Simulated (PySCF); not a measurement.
Gas-phase reaction: 2 GaH₂Cl + Cl₂ → 2 GaCl₂ + 4 H

Energies from PySCF (xtb for GFN2), thermal terms from the rigid-rotor harmonic-oscillator model, ideal gas at 1 bar. † marks an energy on the PBE0/def2-TZVP geometry and frequencies; other levels use their own. 6-31G* has spherical d functions here. Open shells (unrestricted): GaCl₂ (multiplicity 2), H (multiplicity 2); the rest are closed-shell singlets. GFN2 has no spin-polarisation term. B3LYP is the form with VWN-RPA correlation. Ga: all electrons, no relativistic terms. GaH₂Cl, GaCl₂: computed as isolated molecules; such fragments, hydroxides, amides, oligomers or adducts are transient or little studied in the gas. The harmonic model lacks anharmonicity and excited electronic states, which grow with temperature; levels with a mode under 35 cm⁻¹ are left out. Soft modes under 120 cm⁻¹ make the harmonic entropy rough for GaCl₂.

ΔH° and ΔS° at 298 K: B3LYP/6-31G* 663 kJ, 314 J/K; BLYP/def2-TZVP† 674 kJ, 312 J/K; GFN2-xTB 812 kJ, 318 J/K; HF/6-31G* 399 kJ, 311 J/K.

Question: With the heat capacities included, give log10 K (1 bar) at 600, 1000, 1200, 1600, 1800 K from B3LYP/6-31G*, BLYP/def2-TZVP†, GFN2-xTB, HF/6-31G*.

Answer: 
```json
[
 {"T (K)": "600", "B3LYP/6-31G*": "-40.9", "BLYP/def2-TZVP†": "-41.9", "GFN2-xTB": "-53.6", "HF/6-31G*": "-18.0"},
 {"T (K)": "1000", "B3LYP/6-31G*": "-17.2", "BLYP/def2-TZVP†": "-17.9", "GFN2-xTB": "-24.9", "HF/6-31G*": "-3.5"},
 {"T (K)": "1200", "B3LYP/6-31G*": "-11.3", "BLYP/def2-TZVP†": "-11.8", "GFN2-xTB": "-17.6", "HF/6-31G*": "0.2"},
 {"T (K)": "1600", "B3LYP/6-31G*": "-3.8", "BLYP/def2-TZVP†": "-4.2", "GFN2-xTB": "-8.6", "HF/6-31G*": "4.8"},
 {"T (K)": "1800", "B3LYP/6-31G*": "-1.3", "BLYP/def2-TZVP†": "-1.6", "GFN2-xTB": "-5.6", "HF/6-31G*": "6.3"}
]
```
